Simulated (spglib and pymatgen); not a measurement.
NdMnSbO: one structure

```
CELL_PARAMETERS angstrom
      4.25967     0.00000     0.00000
      0.00000     4.25967     0.00000
      0.00000     0.00000     9.72092
ATOMIC_POSITIONS crystal
  Nd 0.00000 0.50000 0.88830
  Nd 0.50000 0.00000 0.11170
  Mn 0.00000 0.00000 0.50000
  Mn 0.50000 0.50000 0.50000
  Sb 0.50000 0.00000 0.69173
  Sb 0.00000 0.50000 0.30827
  O  0.50000 0.50000 0.00000
  O  0.00000 0.00000 0.00000
```

**Question.** Give the reciprocal lattice vectors (with 2π) and the volume of the Brillouin zone.

**Answer.** rows in 1/Å:
```
1.4750  0.0000  0.0000
0.0000  1.4750  0.0000
0.0000  0.0000  0.6464
```

Zone volume 1.406 Å⁻³.

**Question.** Reduce the Γ-centred 10×10×5 Monkhorst–Pack mesh by symmetry and time reversal: how many points are left?

**Answer.** 63 of 500.

Structure: Materials Project mp-18755, relaxed with DFT. By spglib and pymatgen, symprec 0.01 Å.
